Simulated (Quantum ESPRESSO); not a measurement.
```
CELL_PARAMETERS angstrom
      0.00000     4.87586     4.87586
      4.87586     0.00000     4.87586
      4.87586     4.87586     0.00000
ATOMIC_POSITIONS crystal
  Rb 0.75000 0.75000 0.75000
  Rb 0.25000 0.25000 0.25000
  In 0.50000 0.50000 0.50000
  Bi 0.00000 0.00000 0.00000
  F  0.76625 0.23375 0.23375
  F  0.23375 0.76625 0.76625
  F  0.23375 0.76625 0.23375
  F  0.76625 0.23375 0.76625
  F  0.23375 0.23375 0.76625
  F  0.76625 0.76625 0.23375
```
The geometry is a computed Materials Project entry, not a measured one. It is Rb2InBiF6 in Fm-3m; whether this form has been observed was not checked. Stability against distortions was not tested.

A lattice sum over point charges, one formal value an element (Rb +1, In +1, Bi +3, F -1), with no Sternheimer factor, costs far less than a self-consistent run. Taken along the main axis of each site's self-consistent tensor, it gives:

```tsv
site	V along that axis, point charges (a.u.)
F (atoms 5, 6, 7, 8, 9, 10)	0.065
```

Problem. How do the values of PBE PAW (JTH datasets; density from pw.x of a modified build of Quantum ESPRESSO, gradients reconstructed from it by a script) compare?

Solution. 
| site | Vzz, PAW (a.u.) | PAW over point charges |
|---|---|---|
| F | 0.554 | 8.5 |
  Cores are frozen. Against all-electron runs on small test molecules, this scheme's |Vzz| missed by −6 to +4 % (−29 % in KF) on F.
